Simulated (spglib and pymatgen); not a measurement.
Space group I4/m (No. 87); a = b = 11.2285 Å, c = 9.6461 Å, α = β = γ = 90.00°

| atom | site | symmetry | x | y | z |
|---|---|---|---|---|---|
| Eu | 16i | 1 | 0.0812 | 0.2503 | 0.2270 |
| Si | 8h | m.. | 0.3171 | 0.4030 | 0.0000 |
| Cl | 4e | 4.. | 0.0000 | 0.0000 | 0.2024 |
| Cl | 8h | m.. | 0.2520 | 0.0958 | 0.0000 |
| Cl | 4d | -4.. | 0.0000 | 0.5000 | 0.2500 |
| O | 8h | m.. | 0.0508 | 0.1653 | 0.5000 |
| O | 16i | 1 | 0.2455 | 0.1298 | 0.3535 |

Primitive lattice vectors (Å):
```
-5.6143   5.6143   4.8230
 5.6143  -5.6143   4.8230
 5.6143   5.6143  -4.8230
```

Give the reciprocal lattice vectors (with 2π) and the volume of the Brillouin zone.

rows in 1/Å:
```
0.0000  0.5596  0.6514
0.5596  0.0000  0.6514
0.5596  0.5596  0.0000
```

Zone volume 0.4079 Å⁻³.

How many irreducible k-points remain of a Γ-centred 6×6×6 mesh, with time reversal?

36 of 216.

Structure: Materials Project mp-555322, relaxed with DFT. By spglib and pymatgen, symprec 0.01 Å.
